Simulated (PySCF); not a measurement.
Gas-phase reaction: SO3 + H2O = H2SO4

Computed with PySCF and rigid-rotor harmonic-oscillator thermochemistry at 1 bar. The comparison is the NASA 1993 polynomial table, which mixes measured and estimated data. After a fit of one offset per element over all species, the range-separated, M06-2X, PBE0/def2-QZVP and CCSD(T)/def2-TZVPP enthalpies, where run, lie to one side of the table for H2SO4 (+23 kJ/mol): a fault of the table's entry, another state or a shared error of the levels is possible; this was not checked at source. † marks an energy on the PBE0/def2-TZVP geometry and frequencies; other levels use their own. CCSD(T) freezes the core. All species are closed-shell singlets. CCSD(T) isn't extrapolated to the basis-set limit. The table's entry may be an old estimate for H2SO4 (not checked at source).

PBE0/def2-TZVP gives ΔH°(298 K) = -101.9 kJ.

**Question.** What does CCSD(T)/def2-TZVPP† give, and where does the table lie?

**Answer.** CCSD(T)/def2-TZVPP†: -86.2 kJ. Table: -97.6 kJ.
